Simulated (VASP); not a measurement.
# CrO2: structure and properties in VASP, part 8 of 12

What structure and properties does optB86b-vdW + U give CrO2, and how near are they to the measured ones? The start is a cell from a database of measured crystal structures.

VASP 6.6.1, plane waves and PAW; the level of theory is named at each step.

Still holding for the runs below: The magnetic order is the lowest of the few collinear ones that converged above; longer or canted patterns were not tried. With U or an open f shell each start may have settled in an orbital state of its own, so the order itself isn't shown. The k-mesh is coarse for a metal.

So far, gap on the k-mesh (eV): step 3 (magnetic start: antiferromagnetic within the cell) 0.326; step 6 (magnetic start: antiferromagnetic, q = (1/2, 1/2, 0)) 0.448. The relaxed cell has a = 4.448, c = 2.968 Å (conventional setting).

### Step 10. Density, ELF and potential (optB86b-vdW + U)

Level of this step: optB86b-vdW, DFT+U (Cr d 4 eV), spin-polarised from a ferromagnetic start; plane waves and PAW (Cr_pv, O) (VASP).

A single point on the relaxed cell gives a clean self-consistent state, with density, ELF and potential written out.

INCAR

```
SYSTEM = CrO2
PREC = Accurate
ENCUT = 520
EDIFF = 1E-06
NELM = 100
ISMEAR = 0
SIGMA = 0.05
LREAL = .FALSE.
ALGO = Normal
GGA = MK
AGGAC = 0
LUSE_VDW = .TRUE.
PARAM1 = 0.1234
PARAM2 = 1
LASPH = .TRUE.
NBANDS = 36
ISPIN = 2
MAGMOM = 2.37 2.37 -0.19 -0.19 -0.19 -0.19
LDAU = .TRUE.
LDAUTYPE = 2
LDAUL = 2 -1
LDAUU = 4 0
LDAUJ = 0 0
LDAUPRINT = 1
LMAXMIX = 4
LORBIT = 11
LWAVE = .FALSE.
LCHARG = .TRUE.
ISIF = 2
LELF = .TRUE.
LVHAR = .TRUE.
```

POSCAR

```
CrO2
1.0
    4.4476506007      0.0000000000      0.0000000000
    0.0000000000      4.4476506007      0.0000000000
    0.0000000000      0.0000000000      2.9680057721
Cr O
2 4
Direct
    0.0000000000      0.0000000000      0.0000000000
    0.5000000000      0.5000000000      0.5000000000
    0.3012426249      0.3012426249      0.0000000000
    0.1987573751      0.8012426249      0.5000000000
    0.6987573751      0.6987573751      0.0000000000
    0.8012426249      0.1987573751      0.5000000000
```

KPOINTS

```
Automatic mesh
0
Gamma
5 5 8
0 0 0
```

Potentials, in the order of the species: Cr_pv and O (PBE family, release 64).

Command:

```sh
$ mpirun -np 8 vasp_std
```

Output:

```text
[banner, memory and clock lines left out]
running    8 mpi-ranks, on    1 nodes
 distrk:  each k-point on    8 cores,    1 groups
 distr:  one band on    1 cores,    8 groups

 POSCAR found type information on POSCAR CrO
 POSCAR found :  2 types and       6 ions
 [... a notice as in an earlier step ...]

 [... a notice as in an earlier step ...]

 [... a notice as in an earlier step ...]

 LDA part: xc-table for (Slater+PW92), standard interpolation
|                                                                             |
|           W    W    AA    RRRRR   N    N  II  N    N   GGGG   !!!           |
|           W    W   A  A   R    R  NN   N  II  NN   N  G    G  !!!           |
|           W    W  A    A  R    R  N N  N  II  N N  N  G       !!!           |
|           W WW W  AAAAAA  RRRRR   N  N N  II  N  N N  G  GGG   !            |
|           WW  WW  A    A  R   R   N   NN  II  N   NN  G    G                |
|           W    W  A    A  R    R  N    N  II  N    N   GGGG   !!!           |
|                                                                             |
|     The number of bands has been changed from the values supplied in        |
|     The orbitals not found in the WAVECAR file will be initialized with     |
|     random numbers, which is usually adequate. For correlated               |
|     calculations, however, you should redo the groundstate calculation.     |
|     I found NBANDS = 36. Now, NBANDS = 40.                                  |
|                                                                             |

 POSCAR, INCAR and KPOINTS ok, starting setup
 FFT: planning ... GRIDC
 FFT: planning ... GRID_SOFT
 FFT: planning ... GRID
 WAVECAR not read
 entering main loop
       N       E                     dE             d eps       ncg     rms          rms(c)
DAV:   1     0.590219759444E+03    0.59022E+03   -0.24994E+04  4800   0.133E+03
DAV:   2    -0.853108416482E+00   -0.59107E+03   -0.54450E+03  5056   0.422E+02
DAV:   3    -0.461459493457E+02   -0.45293E+02   -0.44494E+02  5656   0.129E+02
DAV:   4    -0.467929557137E+02   -0.64701E+00   -0.64378E+00  5648   0.162E+01
DAV:   5    -0.468005639304E+02   -0.76082E-02   -0.75903E-02  5096   0.184E+00    0.393E+01
DAV:   6    -0.381116738549E+02    0.86889E+01   -0.64844E+01  5736   0.760E+01    0.357E+01
DAV:   7    -0.330647215458E+02    0.50470E+01   -0.40700E+01  5168   0.641E+01    0.176E+01
DAV:   8    -0.323516398384E+02    0.71308E+00   -0.28960E+00  5136   0.127E+01    0.691E+00
DAV:   9    -0.321878404931E+02    0.16380E+00   -0.80056E-01  5976   0.108E+01    0.345E+00
DAV:  10    -0.321902772589E+02   -0.24368E-02   -0.36290E-01  5216   0.469E+00    0.157E+00
DAV:  11    -0.321954196411E+02   -0.51424E-02   -0.19409E-02  5376   0.870E-01    0.841E-01
DAV:  12    -0.321952844555E+02    0.13519E-03   -0.24587E-03  5168   0.429E-01    0.324E-01
DAV:  13    -0.321956699757E+02   -0.38552E-03   -0.13193E-03  5512   0.256E-01    0.152E-01
DAV:  14    -0.321957342914E+02   -0.64316E-04   -0.17438E-04  5224   0.954E-02    0.976E-02
DAV:  15    -0.321958168415E+02   -0.82550E-04   -0.18821E-04  5728   0.942E-02    0.418E-02
DAV:  16    -0.321958330713E+02   -0.16230E-04   -0.41544E-05  5368   0.368E-02    0.289E-02
DAV:  17    -0.321958386871E+02   -0.56158E-05   -0.29626E-05  5376   0.544E-02    0.113E-02
DAV:  18    -0.321958411952E+02   -0.25081E-05   -0.54870E-06  4872   0.143E-02    0.750E-03
DAV:  19    -0.321958408238E+02    0.37135E-06   -0.10933E-06  3112   0.115E-02
   1 F= -.32195841E+02 E0= -.32195244E+02  d E =-.119374E-02  mag=     4.0000
```

Run time: 25 s. Hardware: 8 MPI ranks of Intel Xeon 6975P-C (Granite Rapids), shared host; peak memory 1.7 GiB.

Parts of OUTCAR (step 10):

```text
   k-points           NKPTS =     30   k-points in BZ     NKDIM =     30   number of bands    NBANDS=     40

   NELECT =      48.0000    total number of electrons

atom =   1  type =  1  l = 2

 onsite density matrix

spin component  1

  0.6005  0.0000  0.2450  0.0000 -0.0000
  0.0000  0.6340  0.0000  0.2487  0.0000
  0.2450  0.0000  0.7820  0.0000 -0.0000
  0.0000  0.2487  0.0000  0.6340  0.0000
 -0.0000  0.0000 -0.0000  0.0000  0.5169

spin component  2

  0.2245  0.0000 -0.1096  0.0000  0.0000
  0.0000  0.1776  0.0000 -0.0994  0.0000
 -0.1096  0.0000  0.1272  0.0000  0.0000
  0.0000 -0.0994  0.0000  0.1776  0.0000
  0.0000  0.0000  0.0000  0.0000  0.0941

 occupancies and eigenvectors

  o =  0.0559  v =  0.0000  0.0000  0.0000  0.0000  0.0000 -0.5451 -0.0000 -0.8384  0.0000  0.0000      0.0000  0.0000  0.0000  0.0000  0.0000  0.0000  0.0000  0.0000  0.0000  0.0000
  o =  0.0782  v =  0.0000  0.0000  0.0000  0.0000  0.0000  0.0000  0.7071  0.0000  0.7071  0.0000      0.0000  0.0000  0.0000  0.0000  0.0000  0.0000  0.0000  0.0000  0.0000  0.0000
  o =  0.0941  v =  0.0000  0.0000  0.0000  0.0000  0.0000 -0.0000  0.0000 -0.0000  0.0000 -1.0000      0.0000  0.0000  0.0000  0.0000  0.0000  0.0000  0.0000  0.0000  0.0000  0.0000
  o =  0.2770  v =  0.0000  0.0000  0.0000  0.0000  0.0000  0.0000  0.7071  0.0000 -0.7071  0.0000      0.0000  0.0000  0.0000  0.0000  0.0000  0.0000  0.0000  0.0000  0.0000  0.0000
  o =  0.2957  v =  0.0000  0.0000  0.0000  0.0000  0.0000 -0.8384 -0.0000  0.5451  0.0000  0.0000      0.0000  0.0000  0.0000  0.0000  0.0000  0.0000  0.0000  0.0000  0.0000  0.0000
  o =  0.3853  v =  0.0000  0.7071  0.0000 -0.7071 -0.0000  0.0000  0.0000  0.0000  0.0000  0.0000      0.0000  0.0000  0.0000  0.0000  0.0000  0.0000  0.0000  0.0000  0.0000  0.0000
  o =  0.4300  v = -0.8208  0.0000  0.5712  0.0000 -0.0000  0.0000  0.0000  0.0000  0.0000  0.0000      0.0000  0.0000  0.0000  0.0000  0.0000  0.0000  0.0000  0.0000  0.0000  0.0000
  o =  0.5169  v =  0.0000 -0.0000 -0.0000  0.0000 -1.0000  0.0000  0.0000  0.0000  0.0000  0.0000      0.0000  0.0000  0.0000  0.0000  0.0000  0.0000  0.0000  0.0000  0.0000  0.0000
  o =  0.8826  v =  0.0000  0.7071  0.0000  0.7071 -0.0000  0.0000  0.0000  0.0000  0.0000  0.0000      0.0000  0.0000  0.0000  0.0000  0.0000  0.0000  0.0000  0.0000  0.0000  0.0000
  o =  0.9525  v = -0.5712  0.0000 -0.8208  0.0000  0.0000  0.0000  0.0000  0.0000  0.0000  0.0000      0.0000  0.0000  0.0000  0.0000  0.0000  0.0000  0.0000  0.0000  0.0000  0.0000

atom =   2  type =  1  l = 2

 onsite density matrix

spin component  1

  0.6005  0.0000 -0.2450  0.0000 -0.0000
  0.0000  0.6340  0.0000 -0.2487  0.0000
 -0.2450  0.0000  0.7820  0.0000  0.0000
  0.0000 -0.2487  0.0000  0.6340  0.0000
 -0.0000  0.0000  0.0000  0.0000  0.5169

spin component  2

  0.2245  0.0000  0.1096  0.0000  0.0000
  0.0000  0.1776  0.0000  0.0994  0.0000
  0.1096  0.0000  0.1272  0.0000 -0.0000
  0.0000  0.0994  0.0000  0.1776  0.0000
  0.0000  0.0000 -0.0000  0.0000  0.0941

 occupancies and eigenvectors

  o =  0.0559  v =  0.0000  0.0000  0.0000  0.0000  0.0000 -0.5451 -0.0000  0.8384  0.0000  0.0000      0.0000  0.0000  0.0000  0.0000  0.0000  0.0000  0.0000  0.0000  0.0000  0.0000
  o =  0.0782  v =  0.0000  0.0000  0.0000  0.0000  0.0000  0.0000 -0.7071  0.0000  0.7071 -0.0000      0.0000  0.0000  0.0000  0.0000  0.0000  0.0000  0.0000  0.0000  0.0000  0.0000
  o =  0.0941  v =  0.0000  0.0000  0.0000  0.0000  0.0000 -0.0000  0.0000  0.0000  0.0000 -1.0000      0.0000  0.0000  0.0000  0.0000  0.0000  0.0000  0.0000  0.0000  0.0000  0.0000
  o =  0.2770  v =  0.0000  0.0000  0.0000  0.0000  0.0000  0.0000 -0.7071  0.0000 -0.7071 -0.0000      0.0000  0.0000  0.0000  0.0000  0.0000  0.0000  0.0000  0.0000  0.0000  0.0000
  o =  0.2957  v =  0.0000  0.0000  0.0000  0.0000  0.0000 -0.8384 -0.0000 -0.5451  0.0000  0.0000      0.0000  0.0000  0.0000  0.0000  0.0000  0.0000  0.0000  0.0000  0.0000  0.0000
  o =  0.3853  v =  0.0000  0.7071  0.0000  0.7071 -0.0000  0.0000  0.0000  0.0000  0.0000  0.0000      0.0000  0.0000  0.0000  0.0000  0.0000  0.0000  0.0000  0.0000  0.0000  0.0000
  o =  0.4300  v = -0.8208  0.0000 -0.5712  0.0000 -0.0000  0.0000  0.0000  0.0000  0.0000  0.0000      0.0000  0.0000  0.0000  0.0000  0.0000  0.0000  0.0000  0.0000  0.0000  0.0000
  o =  0.5169  v =  0.0000 -0.0000  0.0000  0.0000 -1.0000  0.0000  0.0000  0.0000  0.0000  0.0000      0.0000  0.0000  0.0000  0.0000  0.0000  0.0000  0.0000  0.0000  0.0000  0.0000
  o =  0.8826  v =  0.0000  0.7071  0.0000 -0.7071 -0.0000  0.0000  0.0000  0.0000  0.0000  0.0000      0.0000  0.0000  0.0000  0.0000  0.0000  0.0000  0.0000  0.0000  0.0000  0.0000
  o =  0.9525  v = -0.5712  0.0000  0.8208  0.0000  0.0000  0.0000  0.0000  0.0000  0.0000  0.0000      0.0000  0.0000  0.0000  0.0000  0.0000  0.0000  0.0000  0.0000  0.0000  0.0000

 E-fermi :   4.7750

 spin component 1
 k-point     1 :       0.0000    0.0000    0.0000
  band No.  band energies     occupation
    ...
     22       2.6650      1.00000
     23       3.6435      1.00000
     24       3.7754      1.00000
     25       4.2853      1.00000
     26       4.2853      1.00000
     27       4.8561      0.01084
     28       6.1201      0.00000
     29       6.2356      0.00000
     30       8.8133      0.00000
     31       8.8133      0.00000
    ...

 k-point     2 :       0.2000    0.0000    0.0000
  band No.  band energies     occupation
    ...
     23       3.1991      1.00000
     24       3.9787      1.00000
     25       4.0016      1.00000
     26       4.4569      1.00000
     27       4.7369      0.85903
     28       5.9643      0.00000
     29       6.8648      0.00000
     30       8.7180      0.00000
     31       8.7491      0.00000
     32       9.3595      0.00000
    ...

Total vdW correction in eV:      8.6848747

  Total        0.0003407      0.0003407      0.0151488     -0.0000000      0.0000000      0.0000000
  in kB        0.0092969      0.0092969      0.4133932     -0.0000000      0.0000000      0.0000000
  external PRESSURE =       0.1439957 kB  Pullay stress =       0.0000000 kB

 POSITION                                       TOTAL-FORCE (eV/Angst)
 -----------------------------------------------------------------------------------
      0.00000      0.00000      0.00000         0.000000      0.000000      0.000000
      2.22383      2.22383      1.48400         0.000000      0.000000      0.000000
      1.33982      1.33982      0.00000        -0.002547     -0.002547      0.000000
      0.88400      3.56365      1.48400         0.002547     -0.002547      0.000000
      3.10783      3.10783      0.00000         0.002547      0.002547     -0.000000
      3.56365      0.88400      1.48400        -0.002547      0.002547      0.000000
 -----------------------------------------------------------------------------------
    total drift:                                0.000000      0.000000     -0.000000

  FREE ENERGIE OF THE ION-ELECTRON SYSTEM (eV)
  ---------------------------------------------------
  free  energy   TOTEN  =       -32.1958408238 eV

  energy  without entropy=      -32.1946470823  energy(sigma->0) =      -32.19524395

Total vdW correction in eV:      8.6848873

 magnetization (x)
# of ion       s       p       d       tot
------------------------------------------
    1        0.019   0.033   2.362   2.415
    2        0.019   0.033   2.362   2.415
    3       -0.006  -0.202   0.000  -0.209
    4       -0.006  -0.202   0.000  -0.209
    5       -0.006  -0.202   0.000  -0.209
    6       -0.006  -0.202   0.000  -0.209
--------------------------------------------------
tot          0.013  -0.742   4.725   3.996

[... 7 parts as in an earlier step ...]

[... 14 further parts left out ...]
```

With spin, VASP writes an ELF for each channel.

Numbers from this step:

- SCF cycles: 19
- bands: 40
- pressure: 0.01440 GPa

Valence electrons inside each PAW sphere by angular momentum. Sphere charges, by row:

```csv
atom,s (e),p (e),d (e),tot (e)
Cr1,0.349,6.447,3.934,10.73
Cr2,0.349,6.447,3.934,10.73
O3,1.565,3.459,0,5.024
O4,1.565,3.459,0,5.024
O5,1.565,3.459,0,5.024
O6,1.565,3.459,0,5.024
```

Spin density in the ab plane at fractional z = 0.000, with atoms of Cr and O within 0.2 Å of it.

Ten even steps from '_' (-0.4 e/Å³) to '@' (2.9 e/Å³), each cell a mean:
```
%%**::..................::++
==--::....................::
................______......
................________....
................________....
..................______....
............................
......____..................
....________................
....__________..............
......________..............
::......____............::::
**--....................--**
@@**::..................==%%
```
Columns run along a (4.4 Å), rows up along b (4.4 Å). Atoms in or near the plane, at fractional coordinates: Cr at (0.00, 0.00), O at (0.30, 0.30), O at (0.70, 0.70).

ELF of up spins in the ab plane at fractional z = 0.000, with atoms of Cr and O within 0.2 Å of it. It is the smooth field of the valence electrons, not physical close to the nuclei.

Ten even steps from '0' (0.01) to '9' (0.81), each cell a mean:
```
14520000343121
45410003798522
23200016999951
11000027966983
10000026976994
00001013899973
00255411367630
03799851122100
16997984000000
26985795100000
13898995000012
32389972000245
12236630001354
01312100011241
```
Columns run along a (4.4 Å), rows up along b (4.4 Å). Atoms in or near the plane, at fractional coordinates: Cr at (0.00, 0.00), O at (0.30, 0.30), O at (0.70, 0.70).

ELF of down spins in the ab plane at fractional z = 0.000, with atoms of Cr and O within 0.2 Å of it. It is the smooth field of the valence electrons, not physical close to the nuclei.

Ten even steps from '0' (0.02) to '9' (0.83), each cell a mean:
```
13200001354142
32000004899534
00000027999951
00000038965994
00000037966995
00011115999983
01367521578741
04899962133200
16997895100000
16984797100000
04998996100000
32499983000002
24246641000023
02301100000031
```
Columns run along a (4.4 Å), rows up along b (4.4 Å). Atoms in or near the plane, at fractional coordinates: Cr at (0.00, 0.00), O at (0.30, 0.30), O at (0.70, 0.70).

In this run the pressure is 0.01 GPa, small enough to go on; single stress components reach 0.04 GPa.

(Part 8 of 12 ends here.)

[Lines on the potential files, build, host, timing and source positions are cut from VASP's logs without a mark.]

[Logs are printed without paths, hosts, clocks, repeated set-up lines and the standing remarks that a program may print on its own settings, such as how far it seeks lower states.]

[Hosts, paths, dates, database ids (printed as entryN), source tags and the programs' standing remarks are cut or masked in the printed files.]

[A measured line is paired with the nearest computed mode of its activity, which favours agreement.]

[In band tables of VASP the shares of atoms and orbitals are scaled to a sum of 1 inside the atoms' spheres.]
